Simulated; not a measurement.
# NO on Rh(111): change of the work function

Wanted: Δφ(θ) for NO/Rh(111), starting from the fcc site.

Main program and level: unnamed code; plane-wave DFT, PBE, built-in PAW, in the first sound run; inputs show where later runs differ.

## Step 1: Set-up

The cell holds 4 atoms: 4 Rh. Cell: a = 2.687 Å, b = 2.687 Å, c = 24.582 Å, α = 90.0°, β = 90.0°, γ = 60.0°. Vacuum lies along c.

## Step 2: The clean slab

The bare slab comes first, as the zero from which every change is counted. The two lowest layers are held at bulk places and the upper ones relax. The dipole correction removes the false field that a one-sided slab makes across the periodic vacuum, so each face gets a flat vacuum level of its own.

input.yaml reads:

```yaml
crystal:
  lattice:
    - [2.6870057685, 0.0, 0.0]
    - [1.3435028843, 2.3270152556, 0.0]
    - [0.0, 0.0, 24.5817930688]
  atoms:
    - { symbol: Rh, position: [0.0, 0.0, 0.3661246344] }
    - { symbol: Rh, position: [0.3333333333, 0.3333333333, 0.4553748781] }
    - { symbol: Rh, position: [0.6666666667, 0.6666666667, 0.5446251219] }
    - { symbol: Rh, position: [0.0, 0.0, 0.6338753656] }
kpoints:
  mp_grid: { grid: [13, 13, 1] }
hamiltonian:
  xc: pbe
scf:
  occupations: { method: fermi_dirac, width: 0.1 }
  convergence: { dr2_threshold: 1.0e-08 }
efield:
  axis: 3
  dipole_correction: true
  ramp_position: 0.97
  ramp_width: 0.06
relax:
  f_tol: 0.02
  max_steps: 60
  constraints: [{ sites: [0, 1] }]
output:
  write_potential: true
  write_density: true
  volumetric_format: npy
```

The run is started by

```sh
> dft run input.yaml --threads 4 --pin off --max-ram 12288MiB --backend cpu --events-out ev --progress --plain --runs-dir out
```

Numbers of over 12 decimals in the logs are rounded to 6 here.

Output:

```text
Engine: dft, x86_64-unknown-linux-gnu
Pseudopotentials: kind: paw
Pseudopotential: Rh, paw, valence charge 17, recommended cutoff 420 eV (normal), Rh.paw
Functional definition: PBE
  parameter kappa = 0.804
  parameter beta = 0.066725
  exchange = pbe_x(kappa = kappa, mu = beta*pi^2/3)
  correlation = pbe_c(beta = beta)
Crystal: 4 atoms, lattice volume = 153.703 Å³
Basis set: ecut = 420 eV, 3065 PW (Γ), exchange–correlation on 36×36×360 points (8 copies of the dense FFT grid, shifted against one another)
Bands: 41, of which v1, the nominal top of the filled ones, is band 34 counted from 1 (33 counted from 0)
Symmetry: 6 space group operations
k-points: 21 of 169 (time reversal used)
Non-local potential: Rh, projectors of the file, l = 0: 3, l = 1: 2, l = 2: 2, l = 3: 1
PAW form: soft (Blöchl's): semilocal exchange-correlation on the pseudo side does not see the compensation charge
PAW one-centre angular grid: Rh, 590 points (default); XC on 64 Gauss nodes
Initial density: superposition of atomic densities (neutral atoms: chi_scale 0, normalization atom), corrected by the library's trained network
Initial wavefunctions: pseudopotential atomic-orbital guess
Functional: x = pbe(κ = 0.804, μ = 0.219515), c = pbe(β = 0.066725)
SCF iter   1: F=—  HF=-25610.043540 eV  |F-HF|=—  |Δ(HF+E_count)|=         —  Δρ=4.00e-3  dr2=4.65e-2  ethr=1.77e-3  p=0.000 e·Å  D=2.32e-13 V/Å  ΔV_dip=-0.00 eV  dr2_dipole=6.12e-8  V_vac-E_F(+/−)=5.00/5.00 eV  ⟨swp⟩=8.4  Hψ=4102  notcnv=0  defer=3
efield: sawtooth ramp at fractional position 0.9700 (set: `efield.ramp_position`, or a place that a band, a saddle search or an elastic batch's reference lends), width 0.0600; the density the first Hamiltonian is built on has a dipole p = 0.000 e·Å; the dipole correction subtracts the counter field D = 2.32e-13 V/Å, which shifts the + side's vacuum level by -0.00 eV against the − side's; the planar-averaged density in the ramp window peaks in size at 3.7e-6 e/Å³
preconditioner: auto → LDOS  [metal: Δε(μ)=0.012 eV  Ē_g=5.582 eV  σ=0.100 eV  W_gap=0.03  n_scr=18 (ndim 8)  ℏωp=18.0 eV  f_vac=0.588  D(μ)=6.88/eV (n_scr^D=64)  β→1.0]
SCF iter   2: F=—  HF=-25610.044468 eV  |F-HF|=—  |Δ(HF+E_count)|=   9.28e-4  Δρ=2.17e-3  dr2=3.74e-3  ethr=6.83e-5  p=-0.000 e·Å  D=-2.78e-5 V/Å  ΔV_dip=0.00 eV  dr2_dipole=2.97e-8  V_vac-E_F(+/−)=5.18/5.18 eV  ⟨swp⟩=2.2  Hψ=1504  notcnv=0  defer=4
SCF iter   3: F=—  HF=-25610.043787 eV  |F-HF|=—  |Δ(HF+E_count)|=   6.81e-4  Δρ=8.92e-4  dr2=1.98e-3  ethr=5.51e-6  p=-0.000 e·Å  D=-3.10e-6 V/Å  ΔV_dip=0.00 eV  dr2_dipole=1.70e-8  V_vac-E_F(+/−)=5.19/5.19 eV  ⟨swp⟩=3.1  Hψ=1815  notcnv=0  defer=4
SCF iter   4: F=—  HF=-25610.043557 eV  |F-HF|=—  |Δ(HF+E_count)|=   2.31e-4  Δρ=4.24e-4  dr2=4.32e-4  ethr=2.91e-6  p=-0.000 e·Å  D=-1.83e-6 V/Å  ΔV_dip=0.00 eV  dr2_dipole=7.00e-10  V_vac-E_F(+/−)=5.19/5.19 eV  ⟨swp⟩=2.0  Hψ=1177  notcnv=0  defer=4
SCF iter   5: F=—  HF=-25610.043525 eV  |F-HF|=—  |Δ(HF+E_count)|=   3.12e-5  Δρ=8.80e-5  dr2=2.42e-5  ethr=6.36e-7  p=-0.000 e·Å  D=-2.27e-6 V/Å  ΔV_dip=0.00 eV  dr2_dipole=1.24e-10  V_vac-E_F(+/−)=5.20/5.20 eV  ⟨swp⟩=1.6  Hψ=986  notcnv=0  defer=4
SCF iter   6: F=—  HF=-25610.043524 eV  |F-HF|=—  |Δ(HF+E_count)|=   8.74e-7  Δρ=2.04e-5  dr2=5.39e-7  ethr=3.56e-8  p=-0.000 e·Å  D=-1.20e-6 V/Å  ΔV_dip=0.00 eV  dr2_dipole=2.54e-11  V_vac-E_F(+/−)=5.19/5.19 eV  ⟨swp⟩=2.3  Hψ=1494  notcnv=0  defer=4
SCF iter   7: F=—  HF=-25610.043525 eV  |F-HF|=—  |Δ(HF+E_count)|=   5.35e-7  Δρ=8.04e-6  dr2=9.24e-8  ethr=7.92e-10  p=-0.000 e·Å  D=-5.71e-7 V/Å  ΔV_dip=0.00 eV  dr2_dipole=1.25e-11  V_vac-E_F(+/−)=5.19/5.19 eV  ⟨swp⟩=3.0  Hψ=1774  notcnv=0  defer=4
SCF iter   8: F=—  HF=-25610.043525 eV  |F-HF|=—  |Δ(HF+E_count)|=   1.15e-7  Δρ=3.04e-6  dr2=1.84e-8  ethr=1.36e-10  p=-0.000 e·Å  D=-2.69e-7 V/Å  ΔV_dip=0.00 eV  dr2_dipole=1.55e-12  V_vac-E_F(+/−)=5.19/5.19 eV  ⟨swp⟩=2.3  Hψ=1392  notcnv=0  defer=4
SCF iter   9: F=-25610.043525 eV  HF=-25610.043525 eV  |F-HF|=2.53e-9  |Δ(HF+E_count)|=   1.06e-8  Δρ=9.55e-7  dr2=1.74e-9  ethr=1.47e-11  p=-0.000 e·Å  D=-1.54e-7 V/Å  ΔV_dip=0.00 eV  dr2_dipole=1.44e-14  V_vac-E_F(+/−)=5.19/5.19 eV  ⟨swp⟩=10.0  Hψ=6098  notcnv=0
SCF 1 converged in 9 iterations: F = -25610.043525 eV  dr2 = 1.74e-9
  greatest PAW one-centre occupation: 1.000 electrons in one spin orbital (limit 2), on the Rh atom at site 1 (counted from 0), in its partial waves of l = 0
relax step   1: F+E_penalty+E_count = -25610.04352513 eV  Δ(F+E_penalty+E_count) = +0.000e0 eV  max|allowed force component| = 3.822e-2 eV/Å  Δτ_max = 0.0000 Å  (9 SCF iters, accepted)
Initial density: handed on by an earlier stage of this run
Initial wavefunctions: those handed on with the density
iter 1 solved again at ethr=1.93e-5 eV; its pass at ethr=3.10e-3 eV (dr2=1.32e-2 eV) is discarded
SCF iter   1: F=—  HF=-25610.043854 eV  |F-HF|=—  |Δ(HF+E_count)|=         —  Δρ=1.29e-3  dr2=1.27e-2  ethr=1.93e-5  p=-0.000 e·Å  D=-2.56e-7 V/Å  ΔV_dip=0.00 eV  dr2_dipole=4.42e-3  V_vac-E_F(+/−)=5.19/5.19 eV  ⟨swp⟩=1.2  Hψ=2305  notcnv=0  defer=4
efield: sawtooth ramp at fractional position 0.9700 (set: `efield.ramp_position`, or a place that a band, a saddle search or an elastic batch's reference lends), width 0.0600; the density the first Hamiltonian is built on has a dipole p = -0.000 e·Å; the dipole correction subtracts the counter field D = -2.56e-7 V/Å, which shifts the + side's vacuum level by +0.00 eV against the − side's; the planar-averaged density in the ramp window peaks in size at 9.4e-7 e/Å³
preconditioner: auto → LDOS  [metal: Δε(μ)=0.017 eV  Ē_g=5.591 eV  σ=0.100 eV  W_gap=0.04  n_scr=18 (ndim 8)  ℏωp=18.0 eV  f_vac=0.589  D(μ)=6.97/eV (n_scr^D=64)  β→1.0]
SCF iter   2: F=—  HF=-25610.043723 eV  |F-HF|=—  |Δ(HF+E_count)|=   1.31e-4  Δρ=4.86e-4  dr2=6.07e-4  ethr=1.87e-5  p=-0.000 e·Å  D=-4.86e-6 V/Å  ΔV_dip=0.00 eV  dr2_dipole=1.19e-4  V_vac-E_F(+/−)=5.19/5.19 eV  ⟨swp⟩=1.1  Hψ=861  notcnv=0  defer=4
SCF iter   3: F=—  HF=-25610.043647 eV  |F-HF|=—  |Δ(HF+E_count)|=   7.61e-5  Δρ=3.16e-4  dr2=2.79e-4  ethr=8.93e-7  p=0.000 e·Å  D=3.10e-4 V/Å  ΔV_dip=-0.01 eV  dr2_dipole=6.26e-5  V_vac-E_F(+/−)=5.18/5.19 eV  ⟨swp⟩=3.0  Hψ=2019  notcnv=0  defer=4
SCF iter   4: F=—  HF=-25610.043614 eV  |F-HF|=—  |Δ(HF+E_count)|=   3.26e-5  Δρ=4.65e-5  dr2=1.16e-5  ethr=4.11e-7  p=0.000 e·Å  D=1.35e-4 V/Å  ΔV_dip=-0.00 eV  dr2_dipole=2.52e-7  V_vac-E_F(+/−)=5.19/5.19 eV  ⟨swp⟩=2.0  Hψ=1240  notcnv=0  defer=4
SCF iter   5: F=—  HF=-25610.043605 eV  |F-HF|=—  |Δ(HF+E_count)|=   9.87e-6  Δρ=2.35e-5  dr2=2.19e-6  ethr=1.70e-8  p=0.000 e·Å  D=1.37e-4 V/Å  ΔV_dip=-0.00 eV  dr2_dipole=7.74e-8  V_vac-E_F(+/−)=5.19/5.19 eV  ⟨swp⟩=2.6  Hψ=1473  notcnv=0  defer=4
SCF iter   6: F=—  HF=-25610.043605 eV  |F-HF|=—  |Δ(HF+E_count)|=   3.83e-7  Δρ=7.73e-6  dr2=1.94e-7  ethr=3.21e-9  p=0.000 e·Å  D=1.42e-4 V/Å  ΔV_dip=-0.00 eV  dr2_dipole=7.12e-9  V_vac-E_F(+/−)=5.19/5.19 eV  ⟨swp⟩=1.6  Hψ=967  notcnv=0  defer=4
SCF iter   7: F=—  HF=-25610.043605 eV  |F-HF|=—  |Δ(HF+E_count)|=   9.80e-8  Δρ=2.59e-6  dr2=1.25e-8  ethr=2.85e-10  p=0.000 e·Å  D=1.43e-4 V/Å  ΔV_dip=-0.00 eV  dr2_dipole=5.69e-11  V_vac-E_F(+/−)=5.19/5.19 eV  ⟨swp⟩=2.0  Hψ=1171  notcnv=0  defer=4
SCF iter   8: F=-25610.043605 eV  HF=-25610.043605 eV  |F-HF|=7.57e-9  |Δ(HF+E_count)|=   3.56e-8  Δρ=7.50e-7  dr2=2.04e-9  ethr=1.47e-11  p=0.000 e·Å  D=1.42e-4 V/Å  ΔV_dip=-0.00 eV  dr2_dipole=4.22e-11  V_vac-E_F(+/−)=5.19/5.19 eV  ⟨swp⟩=9.8  Hψ=6279  notcnv=0
SCF 2 converged in 8 iterations: F = -25610.043605 eV  dr2 = 2.04e-9
  greatest PAW one-centre occupation: 1.000 electrons in one spin orbital (limit 2), on the Rh atom at site 2 (counted from 0), in its partial waves of l = 0
relax step   2: F+E_penalty+E_count = -25610.04360508 eV  Δ(F+E_penalty+E_count) = -7.995e-5 eV  max|allowed force component| = 2.294e-2 eV/Å  Δτ_max = 0.0121 Å  (8 SCF iters, accepted)
SCF iter   1: F=—  HF=-25610.043678 eV  |F-HF|=—  |Δ(HF+E_count)|=         —  Δρ=4.76e-4  dr2=1.74e-3  ethr=2.60e-5  p=0.000 e·Å  D=1.42e-4 V/Å  ΔV_dip=-0.00 eV  dr2_dipole=6.04e-4  V_vac-E_F(+/−)=5.19/5.19 eV  ⟨swp⟩=2.0  Hψ=1352  notcnv=0  defer=4
efield: sawtooth ramp at fractional position 0.9700 (set: `efield.ramp_position`, or a place that a band, a saddle search or an elastic batch's reference lends), width 0.0600; the density the first Hamiltonian is built on has a dipole p = 0.000 e·Å; the dipole correction subtracts the counter field D = 1.42e-4 V/Å, which shifts the + side's vacuum level by -0.00 eV against the − side's; the planar-averaged density in the ramp window peaks in size at 6.3e-7 e/Å³
preconditioner: auto → LDOS  [metal: Δε(μ)=0.016 eV  Ē_g=5.587 eV  σ=0.100 eV  W_gap=0.04  n_scr=18 (ndim 8)  ℏωp=18.0 eV  f_vac=0.589  D(μ)=6.96/eV (n_scr^D=64)  β→1.0]
SCF iter   2: F=—  HF=-25610.043661 eV  |F-HF|=—  |Δ(HF+E_count)|=   1.76e-5  Δρ=1.69e-4  dr2=6.98e-5  ethr=2.55e-6  p=0.000 e·Å  D=1.59e-4 V/Å  ΔV_dip=-0.00 eV  dr2_dipole=1.40e-5  V_vac-E_F(+/−)=5.19/5.19 eV  ⟨swp⟩=1.0  Hψ=1029  notcnv=0  defer=4
SCF iter   3: F=—  HF=-25610.043646 eV  |F-HF|=—  |Δ(HF+E_count)|=   1.42e-5  Δρ=1.09e-4  dr2=3.46e-5  ethr=1.03e-7  p=0.000 e·Å  D=3.79e-5 V/Å  ΔV_dip=-0.00 eV  dr2_dipole=7.91e-6  V_vac-E_F(+/−)=5.19/5.19 eV  ⟨swp⟩=3.4  Hψ=2060  notcnv=0  defer=4
SCF iter   4: F=—  HF=-25610.043645 eV  |F-HF|=—  |Δ(HF+E_count)|=   1.61e-6  Δρ=1.65e-5  dr2=1.54e-6  ethr=5.08e-8  p=0.000 e·Å  D=9.39e-5 V/Å  ΔV_dip=-0.00 eV  dr2_dipole=6.93e-8  V_vac-E_F(+/−)=5.19/5.19 eV  ⟨swp⟩=2.0  Hψ=1227  notcnv=0  defer=4
SCF iter   5: F=—  HF=-25610.043650 eV  |F-HF|=—  |Δ(HF+E_count)|=   4.80e-6  Δρ=8.29e-6  dr2=2.95e-7  ethr=2.27e-9  p=0.000 e·Å  D=9.39e-5 V/Å  ΔV_dip=-0.00 eV  dr2_dipole=1.24e-8  V_vac-E_F(+/−)=5.19/5.19 eV  ⟨swp⟩=2.2  Hψ=1360  notcnv=0  defer=4
SCF iter   6: F=—  HF=-25610.043650 eV  |F-HF|=—  |Δ(HF+E_count)|=   1.08e-7  Δρ=2.58e-6  dr2=2.18e-8  ethr=4.33e-10  p=0.000 e·Å  D=9.10e-5 V/Å  ΔV_dip=-0.00 eV  dr2_dipole=3.41e-10  V_vac-E_F(+/−)=5.19/5.19 eV  ⟨swp⟩=1.9  Hψ=1087  notcnv=0  defer=4
SCF iter   7: F=-25610.043650 eV  HF=-25610.043650 eV  |F-HF|=1.08e-8  |Δ(HF+E_count)|=   2.02e-8  Δρ=8.77e-7  dr2=1.57e-9  ethr=1.47e-11  p=0.000 e·Å  D=9.06e-5 V/Å  ΔV_dip=-0.00 eV  dr2_dipole=1.02e-11  V_vac-E_F(+/−)=5.19/5.19 eV  ⟨swp⟩=10.0  Hψ=6217  notcnv=0
SCF 3 converged in 7 iterations: F = -25610.043650 eV  dr2 = 1.57e-9
relax step   3: F+E_penalty+E_count = -25610.04364976 eV  Δ(F+E_penalty+E_count) = -4.468e-5 eV  max|allowed force component| = 1.037e-4 eV/Å  Δτ_max = 0.0045 Å  (7 SCF iters, accepted)
NSCF: frozen V_eff on 21 k-points
the band table was solved once a step of the walk had ended and its energy, with any forces and stress, was formed, with the checks that follow a solve (4207 applications of the Hamiltonian). They found nothing against the state; the energy, forces and stress were not computed again (output.eigenvalues in the input reference)
WARN: The output density's exchange-correlation potential varies sharply where the density is thin. Do not read a vacuum level from v_tot or v_xc, or from such a field of the output density. On a cell that repeats whose density bears no net charge and no dipole along the vacuum's axis use v_es (v_loc + v_h of the components); under efield.dipole_correction with no amplitude use v_es + v_field, which holds any externa [...]
SCF converged after 7 iterations
Free energy (F): -25610.043650 eV
Harris-Foulkes:  -25610.043650 eV  (|F-HF|=1.08e-8)
Internal energy: -25609.815160 eV  (E = F + TS)
E sigma→0 (E₀):  -25609.929405 eV
Entropy (-TS):   -0.228490 eV (-57.122 meV/atom)
Fermi energy:    4.687604 eV
Dipole field:    D = 0.000086 V/Å  (p = 0.000073 e·Å, saw-weighted, corrected)
Work function:   Φ+ = 5.1887 eV   Φ− = 5.1908 eV
Levels:          The Fermi level and band energies are counted from a zero that moves with the ramp; work functions are not
--- Per-component energies (eV) ---
  E_band       = -1527.004597
  E_kinetic    = 2290.007275
  E_local      = -122478.755475  (includes V_loc(G=0)·N_el)
  E_nonlocal   = 1421.315647
  E_hartree    = 59718.401326
  E_xc         = -884.895678
  E_vxc        = -1110.493707  (∫ρ·V_xc dr)
  E_paw        = -14348.594591  (= ΣΔE_a)
  E_vpaw       = -1085.883204  (= ΣTr[D̂ρ^β])
  E_aug_tail   = 0.003404  (compensation charges beyond the density's cutoff)
  E_efield     = 0.000000  (sawtooth field / dipole correction)
  E_vefield    = 0.000015  (∫n·V_field dr)
  E_ewald      = 48672.702932
  E_smearing   = -0.228490  (= −TS)
  E_closure    = -0.000000  (closes the sum)
  Σ components = -25610.043650   (vs F -25610.043650, Δ=0.00e0)
--- Forces (eV/Å), atoms counted from 1 ---
  atom   1  Rh    -0.00000000     0.00000000     0.03518419
  atom   2  Rh     0.00000000    -0.00000000    -0.03524719
  atom   3  Rh    -0.00000000     0.00000000    -0.00001809
  atom   4  Rh     0.00000000     0.00000000     0.00010369
  max |Σ_I F_I| component: 2.26e-5 eV/Å
--- Band table (eV; the first three rows and the last of 21) ---
  k-point 0: bands = [... 30 lower, 2.7426, 3.6858, 3.6858, 3.9888, 3.9888, 4.7078, 4.7078, 4.8183, ... 3 higher]
  k-point 1: bands = [... 30 lower, 2.5782, 3.5790, 3.5805, 3.8986, 4.0147, 4.1723, 4.5146, 4.7052, ... 3 higher]
  k-point 2: bands = [... 30 lower, 2.8911, 3.1738, 3.3890, 3.4882, 3.7972, 4.0212, 4.6957, 4.9730, ... 3 higher]
  k-point 20: bands = [... 30 lower, 3.6475, 3.6960, 4.4483, 4.8432, 4.9474, 5.1123, 10.5336, 11.3580, ... 3 higher]
--- Relaxed structure (3 steps of the walk, 3 accepted, 0 SCFs on fresh bases) ---
  F+E_penalty+E_count = -25610.04364976 eV   max|allowed force component| = 1.037e-4 eV/Å
  atoms:
    - { symbol: Rh, position: [0.0, 0.0, 0.3661246344] }
    - { symbol: Rh, position: [0.333333, 0.333333, 0.455375] }
    - { symbol: Rh, position: [0.666667, 0.666667, 0.544510] }
    - { symbol: Rh, position: [0, 0, 0.633567] }
```

The job ended after 7.7 s (4 threads of Intel Xeon Gold 6455B (Sapphire Rapids), shared host; peak memory 0.55 GiB; 26 s of CPU time).

Relaxation path:

```
step  energy less that of the first step (eV)  largest force component (eV/Å)
   1                                   0.0000                          0.0382
   2                                  -0.0001                          0.0229
   3                                  -0.0001                          0.0001
```

Forces are held to the 6 operations that the run works with; a distortion that breaks them can't arise in this run.

Final coordinates:

```cif
data_structure
_symmetry_space_group_name_H-M 'P 1'
_symmetry_Int_Tables_number 1
_cell_length_a 2.6870
_cell_length_b 2.6870
_cell_length_c 24.5818
_cell_angle_alpha 90.000
_cell_angle_beta 90.000
_cell_angle_gamma 60.000
_cell_volume 153.70
loop_
_atom_site_label
_atom_site_type_symbol
_atom_site_fract_x
_atom_site_fract_y
_atom_site_fract_z
_atom_site_occupancy
Rh1 Rh 0.00000 0.00000 0.36612 1
Rh2 Rh 0.33333 0.33333 0.45537 1
Rh3 Rh 0.66667 0.66667 0.54451 1
Rh4 Rh 0.00000 0.00000 0.63357 1
```

This step gave:

```yaml
energy_at_zero_smearing: -25609.9294 eV
work_function_upper_face: 5.189 eV
dipole_along_the_normal: 7.28e-5 e·Å
```

Running mean over 2.194 Å of the planar mean; the ramp of the sawtooth is left out. Table of electron's electrostatic potential energy less the Fermi level by z:

z (Å), electron's electrostatic potential energy less the Fermi level (eV) and a bar from the least value:
```
      3.5        5.2 ##############################
      4.0        5.2 ##############################
      4.5        5.2 ##############################
      5.0        5.2 ##############################
      5.5        5.2 ##############################
      6.0        5.1 ##############################
      6.5        4.9 ##############################
      7.0        4.2 ############################
      7.5        1.0 #######################
      8.0       -5.5 #############
      8.5      -11.0 ####
      9.0      -12.7 #
      9.5      -12.9 #
     10.0      -13.1 
     10.5      -13.1 
     11.0      -13.2 
     11.5      -13.3 
     12.0      -13.3 
     12.5      -13.3 
     13.0      -13.3 
     13.5      -13.2 
     14.0      -13.2 
     14.5      -13.1 
     15.0      -13.0 
     15.5      -12.8 #
     16.0      -11.5 ###
     16.5       -6.6 ###########
     17.0        0.2 ######################
     17.5        3.9 ############################
     18.0        4.9 #############################
     18.5        5.1 ##############################
     19.0        5.2 ##############################
     19.5        5.2 ##############################
     20.0        5.2 ##############################
     20.5        5.2 ##############################
     21.0        5.2 ##############################
     21.5        5.2 ##############################
```

The relaxation took 3 steps and lowered the energy by 1.2e-4 eV; the largest force on the free atoms ends at 1.0e-4 eV/Å.

The work function of the upper face is 5.19 eV.

(Part 1 of 5 ends here.)

[Logs are printed without paths, hosts, clocks, repeated set-up lines and the standing remarks that a program may print on its own settings, such as how far it seeks lower states.]

[Hosts, paths, dates, database ids (printed as entryN), source tags and the programs' standing remarks are cut or masked in the printed files.]

[Maps of the electrostatic potential energy from the program leave out the sawtooth potential of an applied field or a dipole correction, so their vacuum need not be flat; planar profiles and work functions include it.]
